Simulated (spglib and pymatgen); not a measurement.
Simulated powder pattern, Fe Kα, λ = 1.93735 Å (kinematic, ideal powder, no thermal factors, no anomalous dispersion; the 14 strongest lines at most, above 1 %, up to 2θ = 90°):

```tsv
2θ (°)	I/Imax (%)
25.23	31
26.80	100
33.61	48
42.49	31
45.43	14
51.82	15
55.23	14
56.06	27
63.18	9.1
68.44	30
70.65	9.6
71.33	6.7
86.05	8.4
88.10	15
```

Q: Pick the candidate that matches the pattern.
A) CuAgF3, P-1 (No. 2), a = 5.6456 Å, b = 5.6619 Å, c = 8.0396 Å, α = 89.46°, β = 89.74°, γ = 88.84°
B) Li2MoF6, P4₂/mnm (No. 136), a = b = 4.6461 Å, c = 9.0665 Å, α = β = γ = 90.00°
C) Li2FeF6, P4₂/mnm (No. 136), a = b = 4.6415 Å, c = 8.5581 Å, α = β = γ = 90.00°
D) Li2AgF6, P4₂/mnm (No. 136), a = b = 4.7387 Å, c = 8.8695 Å, α = β = γ = 90.00°

A: D, Li2AgF6, P4₂/mnm (No. 136), a = b = 4.7387 Å, c = 8.8695 Å, α = β = γ = 90.00°

Other candidates: Li2MoF6, DFT-relaxed, Materials Project mp-22439; Li2FeF6, DFT-relaxed, Materials Project mp-755193; CuAgF3, DFT-relaxed, Materials Project mp-1188802.

Coordinates from mp-765413 of the Materials Project (computed, not measured). Analysis: spglib and pymatgen, 0.01 Å.
